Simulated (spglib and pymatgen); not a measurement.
Space group Pbca (No. 61); a = 6.415 Å, b = 12.622 Å, c = 15.217 Å, α = β = γ = 90.00°

```tsv
atom	site	symmetry	x	y	z
Tc	8c	1	0.0988	0.1298	0.1800
Br	8c	1	0.2729	0.0165	0.3073
Br	8c	1	0.2468	0.0117	0.0727
Br	8c	1	0.4516	0.2473	0.4277
Br	8c	1	0.4246	0.2429	0.1932
```

### Question
Decompose the zone-centre vibrations into irreducible representations and say which are IR or Raman active.

### Answer
Point group mmm, 40 atoms in the primitive cell, 120 modes. Γ = 15Ag + 15B1g + 15B2g + 15B3g + 15Au + 15B1u + 15B2u + 15B3u. Acoustic: B1u + B2u + B3u. IR active: 14B1u + 14B2u + 14B3u. Raman active: 15Ag + 15B1g + 15B2g + 15B3g. Silent: 15Au. (Labels as in phonopy's character tables, standard setting.)

Coordinates from mp-570480 of the Materials Project (computed, not measured). (spglib and pymatgen; tolerance 0.01 Å.)
